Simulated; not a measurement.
A run for the program: R-CCSD(T)/aug-cc-pV(D+d)Z on PH3 (SMILES P) with ghost functions. Files ending in .json are basis or fitting sets from the Basis Set Exchange.

Input for the program:
```yaml
crystal:
  periodic: [false, false, false]
  atoms:
    - {symbol: P, position_ang: [0.21242881, -1.01428046, 1.20216667]}
    - {symbol: H, position_ang: [-0.99159670, -0.30691906, 0.95595690]}
    - {symbol: H, position_ang: [1.00744067, 0.15961408, 1.20616193]}
    - {symbol: H, position_ang: [0.44516401, -1.28152359, -0.17060814]}
basis:
  gaussian:
    orbitals: aug-cc-pV_D+d_Z.json
    ghost_atoms:
      - {symbol: C, position_ang: [-0.57243057, 0.40471506, 4.56033543]}
      - {symbol: S, position_ang: [0.52123973, -0.90028766, 5.20909961]}
      - {symbol: H, position_ang: [-1.49701841, -0.01445941, 4.16891586]}
      - {symbol: H, position_ang: [-0.81057882, 1.05211185, 5.40256265]}
      - {symbol: H, position_ang: [-0.07413190, 0.99768687, 3.79561804]}
      - {symbol: H, position_ang: [0.63415533, -1.59148148, 4.06213939]}
magnetization: {spin_polarized: false}
correlation: {method: ccsd_t, electrons: outside_noble_gas}
scf: {lower_state_search: off}
```

Problem. Give the final energy of this run.

Solution. -342.6552 hartree (reference determinant -342.4778, T1 diagnostic 0.013).

Problem. How many basis functions does it have, and what does it roughly cost on one machine?

Solution. 150 functions; about 7 core-seconds (a rough figure).
